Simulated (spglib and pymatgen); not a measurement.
NdAgSn: a form to analyse

A powder of NdAgSn is hexagonal.

Simulated powder pattern, Mo Kα, λ = 0.71073 Å (kinematic, ideal powder, no thermal factors, no anomalous dispersion; the 18 strongest lines at most, above 1 %, up to 2θ = 45°):

| 2θ (°) | I/Imax (%) |
|---|---|
| 11.18 | 9.1 |
| 14.49 | 100 |
| 17.09 | 78 |
| 18.77 | 18 |
| 21.32 | 6.5 |
| 22.48 | 31 |
| 25.49 | 7.3 |
| 27.45 | 18 |
| 28.37 | 30 |
| 28.55 | 9.4 |
| 29.82 | 15 |
| 30.85 | 8.0 |
| 33.46 | 5.6 |
| 34.57 | 9.6 |
| 36.95 | 7.1 |
| 37.66 | 12 |
| 37.81 | 7.5 |
| 40.97 | 5.0 |

Problem. Index the lines and give the lattice centring and cell parameters.

Solution. Centring P, a = b = 4.7843 Å, c = 7.6848 Å, α = β = 90.00°, γ = 120.00°. Lines: 11.18° (1 0 -1 1), 14.49° (1 0 -1 2), 17.09° (1 1 -2 0), 18.77° (1 0 -1 3), 21.32° (0004), 22.48° (2 0 -2 2), 25.49° (2 0 -2 3), 27.45° (1 1 -2 4), 28.37° (2 1 -3 2), 28.55° (1 0 -1 5), 29.82° (3 0 -3 0), 30.85° (2 1 -3 3), 33.46° (2 0 -2 5), 34.57° (2 2 -4 0), 36.95° (3 0 -3 4), 37.66° (3 1 -4 2), 37.81° (2 1 -3 5), 40.97° (2 2 -4 4). The structure behind the pattern has space group P6₃mc (No. 186); the lines alone need not fix it.

The structure is the DFT-relaxed one (GGA, GGA+U or r2SCAN) of Materials Project entry mp-4808. Analysis: spglib and pymatgen, 0.01 Å.
